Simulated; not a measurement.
**Se on Ni(111): change of the work function**

Wanted: Δφ(θ) for Se/Ni(111), starting from the fcc site.

Main program and level: unnamed code; plane-wave DFT, PBE, built-in PAW.

Report form: the programs' logs are mostly left out.

### Step 1. Starting point

The cell holds 4 atoms: 4 Ni. Its edges and angles: a = 2.489 Å, b = 2.489 Å, c = 24.097 Å, α = 90.0°, β = 90.0°, γ = 60.0°. Vacuum lies along c.

### Step 2. The clean slab

The bare slab comes first, as the zero from which every change is counted. The two lowest layers are held at bulk places and the upper ones relax. The dipole correction removes the false field that a one-sided slab makes across the periodic vacuum, so each face gets a flat vacuum level of its own.

input.yaml reads:

```yaml
crystal:
  lattice:
    - [2.4890158698, 0.0, 0.0]
    - [1.2445079349, 2.1555509736, 0.0]
    - [0.0, 0.0, 24.0968188426]
  atoms:
    - { symbol: Ni, position: [0.0, 0.0, 0.3734932839], spin: 0.7 }
    - { symbol: Ni, position: [0.3333333333, 0.3333333333, 0.4578310946], spin: 0.7 }
    - { symbol: Ni, position: [0.6666666667, 0.6666666667, 0.5421689054], spin: 0.7 }
    - { symbol: Ni, position: [0.0, 0.0, 0.6265067161], spin: 0.7 }
magnetization:
  spin_polarized: true
kpoints:
  mp_grid: { grid: [12, 12, 1] }
hamiltonian:
  xc: pbe
scf:
  occupations: { method: fermi_dirac, width: 0.1 }
  convergence: { dr2_threshold: 1.0e-08 }
efield:
  axis: 3
  dipole_correction: true
  ramp_position: 0.97
  ramp_width: 0.06
relax:
  f_tol: 0.02
  max_steps: 60
  constraints: [{ sites: [0, 1] }]
output:
  write_potential: true
  write_density: true
  volumetric_format: npy
```

Launch:

```bash
> dft run input.yaml --threads 4 --pin off --max-ram 6144MiB --backend cpu --events-out ev --progress --plain --runs-dir out
```

It took 7.3 s on 4 threads of AMD EPYC 9R45 (Zen 5), shared host; peak memory 0.58 GiB; 27 s of CPU time.

The steps of the relaxation:

```csv
step,energy less that of the first step (eV),largest force component (eV/Å)
1,0.0000,0.1468
2,-0.0014,0.0868
3,-0.0021,0.0025
```

The run keeps the 6 symmetry operations that it works with, so distortions that break them were not tested.

The atoms that moved most (Å):

```csv
atom,dx,dy,dz,length
Ni4,0.000,0.000,-0.034,0.034
Ni3,0.000,0.000,-0.007,0.007
```

The relaxed structure:

```xyz
4
Lattice="2.4890 0.0000 0.0000 1.2445 2.1556 0.0000 0.0000 0.0000 24.0968" Properties=species:S:1:pos:R:3
Ni    0.0000    0.0000    9.0000
Ni    1.2445    0.7185   11.0323
Ni    2.4890    1.4370   13.0578
Ni    0.0000    0.0000   15.0630
```

Numbers from this step:

- energy at zero smearing: -23357.5774 eV
- total moment: 2.660 μB
- site moments: 0.6971, 0.7155, 0.7170, 0.7006 μB
- work function, upper face: 5.072 eV
- dipole along the normal: 3.01e-4 e·Å

Running mean over 2.032 Å of the planar mean; the ramp of the sawtooth is left out. Table of electron's electrostatic potential energy less the Fermi level by z:

z (Å), electron's electrostatic potential energy less the Fermi level (eV) and a bar from the least value:
```
      3.0        5.1 ##############################
      3.5        5.1 ##############################
      4.0        5.1 ##############################
      4.5        5.1 ##############################
      5.0        5.1 ##############################
      5.5        5.1 ##############################
      6.0        5.0 ##############################
      6.5        4.9 ##############################
      7.0        4.4 #############################
      7.5        2.2 #########################
      8.0       -3.2 ##############
      8.5       -8.4 ####
      9.0      -10.0 #
      9.5      -10.3 #
     10.0      -10.3 #
     10.5      -10.4 #
     11.0      -10.4 
     11.5      -10.4 
     12.0      -10.5 
     12.5      -10.5 
     13.0      -10.4 
     13.5      -10.5 
     14.0      -10.6 
     14.5      -10.5 
     15.0      -10.2 #
     15.5       -8.8 ####
     16.0       -4.0 #############
     16.5        1.7 ########################
     17.0        4.3 ############################
     17.5        4.9 ##############################
     18.0        5.0 ##############################
     18.5        5.1 ##############################
     19.0        5.1 ##############################
     19.5        5.1 ##############################
     20.0        5.1 ##############################
     20.5        5.1 ##############################
     21.0        5.1 ##############################
```

Site moment by atom:

```csv
atom,site moment (μB)
Ni1,0.697
Ni2,0.716
Ni3,0.717
Ni4,0.701
```

The relaxation took 3 steps and lowered the energy by 0.0021 eV; the largest force on the free atoms ends at 0.0025 eV/Å.

The work function of the upper face is 5.07 eV.

### Step 3. Adsorbate added, k-mesh 6×6×1, coverage 0.25 ML

System of this step: Se/Ni(111). The cell holds 17 atoms: 16 Ni and 1 Se. Cell: a = 4.978 Å, b = 4.978 Å, c = 26.125 Å, α = 90.0°, β = 90.0°, γ = 60.0°. Vacuum lies along c.

The clean slab as it ended is repeated in the plane and the adsorbate is set on one face; the cell's size fixes the coverage, and the k-mesh shrinks with it to keep the sampling density about even. Adsorbate and upper layers relax, since the dipole depends on the height.

input.yaml reads:

```yaml
crystal:
  lattice:
    - [4.9780317395, 0.0, 0.0]
    - [2.4890158698, 4.3111019473, 0.0]
    - [0.0, 0.0, 26.1247895049]
  atoms:
    - { symbol: Ni, position: [0.0, 0.0, 0.3445003834], spin: 0.7 }
    - { symbol: Ni, position: [0.1666666667, 0.1666666667, 0.4222913622], spin: 0.72 }
    - { symbol: Ni, position: [0.3333333333, 0.3333333333, 0.4998236913], spin: 0.72 }
    - { symbol: Ni, position: [0.0, 0.0, 0.5765775866], spin: 0.7 }
    - { symbol: Ni, position: [0.0, 0.5, 0.3445003834], spin: 0.7 }
    - { symbol: Ni, position: [0.1666666667, 0.6666666667, 0.4222913622], spin: 0.72 }
    - { symbol: Ni, position: [0.3333333333, 0.8333333333, 0.4998236913], spin: 0.72 }
    - { symbol: Ni, position: [0.0, 0.5, 0.5765775866], spin: 0.7 }
    - { symbol: Ni, position: [0.5, 0.0, 0.3445003834], spin: 0.7 }
    - { symbol: Ni, position: [0.6666666667, 0.1666666667, 0.4222913622], spin: 0.72 }
    - { symbol: Ni, position: [0.8333333333, 0.3333333333, 0.4998236913], spin: 0.72 }
    - { symbol: Ni, position: [0.5, 0.0, 0.5765775866], spin: 0.7 }
    - { symbol: Ni, position: [0.5, 0.5, 0.3445003834], spin: 0.7 }
    - { symbol: Ni, position: [0.6666666667, 0.6666666667, 0.4222913622], spin: 0.72 }
    - { symbol: Ni, position: [0.8333333333, 0.8333333333, 0.4998236913], spin: 0.72 }
    - { symbol: Ni, position: [0.5, 0.5, 0.5765775866], spin: 0.7 }
    - { symbol: Se, position: [0.1666666667, 0.1666666667, 0.6554996166] }
magnetization:
  spin_polarized: true
kpoints:
  mp_grid: { grid: [6, 6, 1] }
hamiltonian:
  xc: pbe
scf:
  occupations: { method: fermi_dirac, width: 0.1 }
  convergence: { dr2_threshold: 1.0e-08 }
efield:
  axis: 3
  dipole_correction: true
  ramp_position: 0.97
  ramp_width: 0.06
relax:
  f_tol: 0.02
  max_steps: 60
  constraints: [{ sites: [0, 1, 4, 5, 8, 9, 12, 13] }]
output:
  dos: { projected: true, e_range: [-8, 4] }
  write_potential: true
  write_density: true
  volumetric_format: npy
  elf: true
```

It took 1.7 min on 4 threads; peak memory 3.2 GiB; 6.5 min of CPU time.

Step by step:

```csv
step,energy less that of the first step (eV),largest force component (eV/Å)
1,0.0000,2.5962
2,-0.3974,1.0907
3,-0.4612,0.2734
4,-0.4683,0.0619
5,-0.4687,0.0080
```

The run keeps the 6 symmetry operations that it works with, so distortions that break them were not tested.

The atoms that moved most (Å):

```csv
atom,dx,dy,dz,length
Se17,0.000,0.000,-0.293,0.293
Ni4,-0.031,-0.018,0.026,0.044
Ni8,0.000,0.036,0.026,0.044
Ni12,0.031,-0.018,0.026,0.044
Ni16,0.000,0.000,0.023,0.023
```

The relaxed structure:

```
Ni Se
1.0
     4.97803    0.00000    0.00000
     2.48902    4.31110    0.00000
     0.00000    0.00000   26.12479
Ni Se
16 1
Direct
  0.00000 0.00000 0.34450
  0.16667 0.16667 0.42229
  0.33361 0.33361 0.49993
  0.99585 0.99585 0.57756
  0.00000 0.50000 0.34450
  0.16667 0.66667 0.42229
  0.33361 0.83279 0.49993
  0.99585 0.50829 0.57756
  0.50000 0.00000 0.34450
  0.66667 0.16667 0.42229
  0.83279 0.33361 0.49993
  0.50829 0.99585 0.57756
  0.50000 0.50000 0.34450
  0.66667 0.66667 0.42229
  0.83333 0.83333 0.49969
  0.50000 0.50000 0.57747
  0.16667 0.16667 0.64427
```

Numbers from this step:

```
energy at zero smearing        : -98901.3782 eV
total moment                   : 10.38 μB
work function, upper face      : 4.940 eV
work function, lower face      : 5.070 eV
dipole along the normal        : 0.01542 e·Å
step between the vacuum levels : -0.1300 eV
```

Running mean over 2.032 Å of the planar mean; the ramp of the sawtooth is left out. Table of electron's electrostatic potential energy less the Fermi level by z:

z (Å), electron's electrostatic potential energy less the Fermi level (eV) and a bar from the least value:
```
      3.5        5.1 ##############################
      4.0        5.1 ##############################
      4.5        5.1 ##############################
      5.0        5.1 ##############################
      5.5        5.1 ##############################
      6.0        5.0 ##############################
      6.5        4.9 ##############################
      7.0        4.4 #############################
      7.5        2.2 #########################
      8.0       -3.2 ##############
      8.5       -8.4 ####
      9.0      -10.1 #
      9.5      -10.3 
     10.0      -10.3 
     10.5      -10.4 
     11.0      -10.4 
     11.5      -10.4 
     12.0      -10.4 
     12.5      -10.4 
     13.0      -10.4 
     13.5      -10.4 
     14.0      -10.4 
     14.5      -10.4 
     15.0      -10.4 
     15.5       -9.9 #
     16.0       -6.2 ########
     16.5       -1.3 ##################
     17.0        1.2 #######################
     17.5        2.4 #########################
     18.0        3.5 ###########################
     18.5        4.4 #############################
     19.0        4.8 ##############################
     19.5        4.9 ##############################
     20.0        4.9 ##############################
     20.5        4.9 ##############################
     21.0        4.9 ##############################
     21.5        4.9 ##############################
     22.0        4.9 ##############################
     22.5        4.9 ##############################
     23.0        4.9 ##############################
```

The density of states has structure finer than the step of the table below, so its rows give means over 0.25 eV, whole bins alone (the curve runs from -8 to 1.98 eV). Peaks (eV: height): total -2.200: 59.3, -2.110: 74.0, -2.050: 67.5, -1.290: 68.3, -1.080: 59.6, -0.810: 57.0, -0.660: 70.9; up -2.320: 32.8, -2.200: 47.6, -2.110: 47.2, -2.050: 39.2, -1.560: 29.9, -1.290: 39.8, -0.750: 40.6; down -1.710: 35.5, -1.380: 35.1, -1.080: 33.2, -0.930: 33.3, -0.030: 42.1, 0.120: 36.6, 0.330: 34.7.

Table of density of states by energy, zero at the Fermi level; means over each step; values in states/eV a cell:

```csv
energy (eV),total,up,down
-7.75,0.912,0.460,0.452
-7.50,0.939,0.471,0.468
-7.25,1.20,0.591,0.611
-7.00,2.65,1.31,1.34
-6.75,1.77,0.897,0.869
-6.50,2.19,1.11,1.08
-6.25,1.83,0.932,0.899
-6.00,3.40,1.61,1.78
-5.75,2.42,1.29,1.13
-5.50,3.09,1.69,1.40
-5.25,3.50,1.97,1.53
-5.00,8.43,5.11,3.31
-4.75,7.54,4.34,3.20
-4.50,12.9,9.54,3.32
-4.25,17.0,8.92,8.05
-4.00,20.9,13.2,7.73
-3.75,22.4,14.7,7.62
-3.50,22.8,12.2,10.6
-3.25,29.2,16.8,12.3
-3.00,27.3,13.0,14.3
-2.75,29.3,15.5,13.7
-2.50,36.1,21.2,14.9
-2.25,45.4,32.6,12.8
-2.00,46.1,25.7,20.4
-1.75,38.5,14.7,23.8
-1.50,45.8,19.4,26.4
-1.25,45.0,25.9,19.1
-1.00,44.1,23.8,20.3
-0.75,51.4,33.9,17.6
-0.50,37.0,13.6,23.3
-0.25,27.5,5.79,21.8
0.00,27.9,3.46,24.5
0.25,26.9,3.00,23.9
0.50,8.88,2.45,6.42
0.75,7.19,3.24,3.95
1.00,5.53,2.52,3.01
1.25,5.58,2.53,3.05
1.50,5.27,1.77,3.50
1.75,5.41,3.36,2.06
```

Projected DOS per atom over height of the atomic layer and energy from the Fermi level. Layers: Ni4 Ni4 Ni4 Ni4 Se from below.

Ten even steps from '_' (0.01 states/eV) to '@' (3.41 states/eV), each cell a mean:
```
__________
________..
..______..
::::::::::
++++====..
##****##..
@@####%%..
@@######..
%%****##..
########..
==++++++::
--==++==--
::====----
..----::==
........--
__........
__________
__________
__________
__________
__________
__________
```
Columns: height of the atomic layer (Å) from 9 to 16.8 (not evenly spaced); rows upwards: energy from the Fermi level (eV) from -7.96 to 1.95.

Projected DOS per atom, spin up over height of the atomic layer and energy from the Fermi level. Layers: Ni4 Ni4 Ni4 Ni4 Se from below.

Ten even steps from '_' (0.01 states/eV) to '@' (2.06 states/eV), each cell a mean:
```
__________
__________
__________
________..
____....::
++++++++..
@@####%%__
##++****..
##====**..
@@######..
==++++==..
----====--
--++==--::
..==--::::
..::::..--
__........
__________
__________
__________
__________
__________
__________
```
Columns: height of the atomic layer (Å) from 9 to 16.8 (not evenly spaced); rows upwards: energy from the Fermi level (eV) from -7.96 to 1.95.

Projected DOS per atom, spin down over height of the atomic layer and energy from the Fermi level. Layers: Ni4 Ni4 Ni4 Ni4 Se from below.

Values in states/eV, 22 rows by 5 columns, each cell a mean:
```
0.13 0.14 0.11 0.11 0.15
0.15 0.14 0.15 0.15 0.18
0.23 0.17 0.18 0.16 0.21
0.70 0.77 0.76 0.81 0.54
1.75 1.58 1.44 1.23 0.19
1.56 1.13 1.19 1.42 0.17
1.30 1.04 1.09 1.28 0.23
1.84 1.29 1.28 1.33 0.22
1.33 1.16 1.23 1.42 0.15
0.71 0.92 0.88 0.82 0.29
0.69 0.78 0.78 0.92 0.62
0.49 0.89 0.95 0.56 0.59
0.33 0.58 0.46 0.38 0.61
0.23 0.47 0.50 0.42 0.80
0.13 0.18 0.20 0.20 0.48
0.12 0.16 0.16 0.17 0.26
0.08 0.07 0.08 0.09 0.13
0.06 0.11 0.10 0.07 0.06
0.05 0.07 0.07 0.05 0.04
0.05 0.08 0.08 0.05 0.04
0.02 0.05 0.05 0.02 0.01
0.01 0.05 0.05 0.01 0.01
```
Columns: height of the atomic layer (Å) from 9 to 16.8 (not evenly spaced); rows upwards: energy from the Fermi level (eV) from -7.96 to 1.95.

Site moment by atom:

```csv
atom,site moment (μB)
Ni1,0.708
Ni2,0.752
Ni3,0.707
Ni4,0.548
Ni5,0.708
Ni6,0.723
Ni7,0.707
Ni8,0.548
Ni9,0.708
Ni10,0.723
Ni11,0.707
Ni12,0.548
Ni13,0.740
Ni14,0.723
Ni15,0.561
Ni16,0.752
Se17,0.059
```

Spin density in the ca plane at fractional y = 0.167, with atoms of Ni and Se within 0.2 Å of it.

Ten even steps from '0' (0.0 e/Å³) to '9' (2.0 e/Å³), each cell a mean:
```
00000000000000000000000000000000000000000000
00000000000000000000000000000000000000000000
00000000010000000000000000000000000000000000
00000000571000000000000000000000000000000000
00000001671000000000000000000000000000000000
00000000110000000000000000000000000000000000
00000000000000000000000000000000000000000000
00000000000000000000000000000000000000000000
00000000000000000000000000000000000000000000
00000000230000000000000000000000000000000000
00000001792000000000000000000000000000000000
00000000341000000000000000000000000000000000
00000000000000000000000000000000000000000000
```
Columns run along c (16.0 Å, from fractional 0.30 to 0.92 of the cell), rows up along a (5.0 Å). Atoms in or near the plane, at fractional coordinates: Ni at (0.42, 0.17), Ni at (0.42, 0.67), Se at (0.64, 0.17).

ELF of down spins in the ca plane at fractional y = 0.167, with atoms of Ni and Se within 0.2 Å of it. It is the smooth field of the valence electrons, not physical close to the nuclei.

Values, 7 rows by 16 columns, each cell a mean:
```
0.17 0.20 0.24 0.24 0.23 0.20 0.22 0.20 0.41 0.59 0.34 0.05 0.00 0.00 0.00 0.00
0.26 0.24 0.24 0.33 0.25 0.22 0.24 0.24 0.20 0.11 0.03 0.00 0.00 0.00 0.00 0.00
0.31 0.31 0.26 0.45 0.26 0.27 0.26 0.30 0.20 0.04 0.01 0.00 0.00 0.00 0.00 0.00
0.19 0.20 0.23 0.23 0.23 0.19 0.22 0.20 0.29 0.38 0.19 0.02 0.00 0.00 0.00 0.00
0.20 0.19 0.23 0.23 0.23 0.19 0.22 0.20 0.59 0.77 0.59 0.11 0.00 0.00 0.00 0.00
0.32 0.32 0.26 0.47 0.26 0.28 0.24 0.32 0.51 0.61 0.76 0.18 0.01 0.00 0.00 0.00
0.25 0.23 0.23 0.29 0.24 0.21 0.23 0.23 0.61 0.75 0.69 0.15 0.01 0.00 0.00 0.00
```
Columns run along c (16.0 Å, from fractional 0.30 to 0.92 of the cell), rows up along a (5.0 Å). Atoms in or near the plane, at fractional coordinates: Ni at (0.42, 0.17), Ni at (0.42, 0.67), Se at (0.64, 0.17).

[end of part 1 of 2]

[Logs are printed without paths, hosts, clocks, repeated set-up lines and the standing remarks that a program may print on its own settings, such as how far it seeks lower states.]

[Hosts, paths, dates, database ids (printed as entryN), source tags and the programs' standing remarks are cut or masked in the printed files.]

[Maps of the electrostatic potential energy from the program leave out the sawtooth potential of an applied field or a dipole correction, so their vacuum need not be flat; planar profiles and work functions include it.]

[The density of states shown here was stored with 400 of the rows of the run's finer table, so its peaks can read low, often by over a quarter, or be missed, and its means over a window can be off by a tenth or more.]
